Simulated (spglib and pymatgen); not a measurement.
Space group I4/mcm (No. 140); a = b = 8.398 Å, c = 14.619 Å, α = β = γ = 90.00°

| atom | site | symmetry | x | y | z |
|---|---|---|---|---|---|
| In | 4a | 422 | 0.0000 | 0.0000 | 0.2500 |
| Sn | 8h | m.2m | 0.3217 | 0.1783 | 0.0000 |
| Br | 16l | ..m | 0.1633 | 0.3367 | 0.1370 |
| Br | 4c | 4/m.. | 0.0000 | 0.0000 | 0.0000 |

Problem. Which reflections appear in the electron diffraction pattern down [110]?

Solution. one of each Friedel pair, out to 0.51 1/Å (kinematic intensities, thin crystal, no double diffraction; above 0.5 % of the strongest):

```json
[
 {"hkl": "002", "g (1/Å)": "0.137", "d (Å)": "7.309", "I (%)": "22"},
 {"hkl": "1 -1 0", "g (1/Å)": "0.168", "d (Å)": "5.938", "I (%)": "3.2"},
 {"hkl": "1 -1 2", "g (1/Å)": "0.217", "d (Å)": "4.609", "I (%)": "2.5"},
 {"hkl": "1 -1 -2", "g (1/Å)": "0.217", "d (Å)": "4.609", "I (%)": "2.5"},
 {"hkl": "004", "g (1/Å)": "0.274", "d (Å)": "3.655", "I (%)": "6.3"},
 {"hkl": "1 -1 4", "g (1/Å)": "0.321", "d (Å)": "3.112", "I (%)": "27"},
 {"hkl": "1 -1 -4", "g (1/Å)": "0.321", "d (Å)": "3.112", "I (%)": "27"},
 {"hkl": "2 -2 0", "g (1/Å)": "0.337", "d (Å)": "2.969", "I (%)": "57"},
 {"hkl": "2 -2 2", "g (1/Å)": "0.364", "d (Å)": "2.751", "I (%)": "1.1"},
 {"hkl": "2 -2 -2", "g (1/Å)": "0.364", "d (Å)": "2.751", "I (%)": "1.1"},
 {"hkl": "006", "g (1/Å)": "0.410", "d (Å)": "2.436", "I (%)": "42"},
 {"hkl": "2 -2 4", "g (1/Å)": "0.434", "d (Å)": "2.304", "I (%)": "14"},
 {"hkl": "2 -2 -4", "g (1/Å)": "0.434", "d (Å)": "2.304", "I (%)": "14"},
 {"hkl": "1 -1 6", "g (1/Å)": "0.444", "d (Å)": "2.254", "I (%)": "3.5"},
 {"hkl": "1 -1 -6", "g (1/Å)": "0.444", "d (Å)": "2.254", "I (%)": "3.5"},
 {"hkl": "3 -3 0", "g (1/Å)": "0.505", "d (Å)": "1.979", "I (%)": "30"}
]
```

Coordinates from mp-23507 of the Materials Project (computed, not measured). Analysis: spglib and pymatgen, 0.01 Å.
